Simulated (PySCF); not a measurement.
Gas-phase reaction: H₂BNH₂ + 3 F → B + 3 HF + NH

Computed with PySCF (xtb for GFN2) and rigid-rotor harmonic-oscillator thermochemistry at 1 bar. † marks an energy on the PBE0/def2-TZVP geometry and frequencies; other levels use their own. MP2 freezes the core. 6-31G* has spherical d functions here. Open shells (unrestricted): F (multiplicity 2), B (multiplicity 2), NH (multiplicity 3); the rest are closed-shell singlets. GFN2 has no spin-polarisation term. Spin-orbit splitting is ignored; it lowers the true energy and changes the entropy of F, B. B3LYP is the form with VWN-RPA correlation. H₂BNH₂: computed as isolated molecules; such fragments, hydroxides, amides, oligomers or adducts are transient or little studied in the gas. MP2 isn't extrapolated to the basis-set limit.

```json
[
 {"level": "B3LYP/6-31G*", "ΔH°(298 K), kJ": "(withheld)"},
 {"level": "GFN2-xTB", "ΔH°(298 K), kJ": "631"},
 {"level": "MP2/def2-TZVPP†", "ΔH°(298 K), kJ": "(withheld)"},
 {"level": "PBE/def2-SVP", "ΔH°(298 K), kJ": "51"},
 {"level": "PBE0/def2-QZVP†", "ΔH°(298 K), kJ": "6"}
]
```

Question: Complete the blanks.

Answer: 
- B3LYP/6-31G*, ΔH°(298 K), kJ: 121
- MP2/def2-TZVPP†, ΔH°(298 K), kJ: -67
